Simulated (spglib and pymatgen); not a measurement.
```cif
data_Al4Pr2Zn4
_chemical_formula_sum 'Pr2 Al4 Zn4'
_space_group_name_H-M_alt 'I4/mmm'
_space_group_IT_number 139
_space_group_name_Hall '-I 4 2'
_cell_length_a 4.20188
_cell_length_b 4.20188
_cell_length_c 10.89039
_cell_angle_alpha 90.000
_cell_angle_beta 90.000
_cell_angle_gamma 90.000
loop_
_atom_site_label
_atom_site_type_symbol
_atom_site_symmetry_multiplicity
_atom_site_Wyckoff_symbol
_atom_site_fract_x
_atom_site_fract_y
_atom_site_fract_z
_atom_site_occupancy
Pr1 Pr 2 a 0.00000 0.00000 0.00000 1
Al1 Al 4 d 0.00000 0.50000 0.25000 1
Zn1 Zn 4 e 0.00000 0.00000 0.38777 1
```

Which lines does a powder of this crystal give with Cu Kα radiation (λ = 1.54184 Å)?

Simulated powder pattern, Cu Kα, λ = 1.54184 Å (kinematic, ideal powder, no thermal factors, no anomalous dispersion; the 30 strongest lines at most, above 1 %, up to 2θ = 90°):

| 2θ (°) | d (Å) | I/Imax (%) | hkl |
|---|---|---|---|
| 16.28 | 5.445 | 32 | (002) |
| 22.68 | 3.920 | 5.0 | (101) |
| 30.08 | 2.971 | 70 | (110) |
| 32.60 | 2.747 | 100 | (103) |
| 32.90 | 2.723 | 1.8 | (004) |
| 34.38 | 2.608 | 89 | (112) |
| 43.05 | 2.101 | 57 | (200) |
| 45.17 | 2.007 | 2.0 | (114) |
| 46.32 | 1.960 | 9.7 | (202) |
| 46.99 | 1.934 | 58 | (105) |
| 49.20 | 1.852 | 1.4 | (211) |
| 55.03 | 1.669 | 44 | (213) |
| 55.23 | 1.663 | 1.7 | (204) |
| 59.70 | 1.549 | 6.2 | (116) |
| 62.52 | 1.486 | 18 | (220) |
| 63.79 | 1.459 | 3.7 | (107) |
| 65.08 | 1.433 | 3.4 | (222) |
| 65.62 | 1.423 | 41 | (215) |
| 68.99 | 1.361 | 5.6 | (008) |
| 70.93 | 1.329 | 11 | (310) |
| 72.31 | 1.307 | 9.5 | (303) |
| 73.34 | 1.291 | 19 | (312) |
| 77.06 | 1.238 | 6.9 | (118) |
| 80.08 | 1.198 | 4.0 | (217) |
| 81.75 | 1.178 | 11 | (305) |
| 84.88 | 1.142 | 13 | (208) |
| 88.02 | 1.110 | 12 | (323) |

The structure is the DFT-relaxed one (GGA, GGA+U or r2SCAN) of Materials Project entry mp-11846. Worked out with spglib and pymatgen to 0.01 Å.
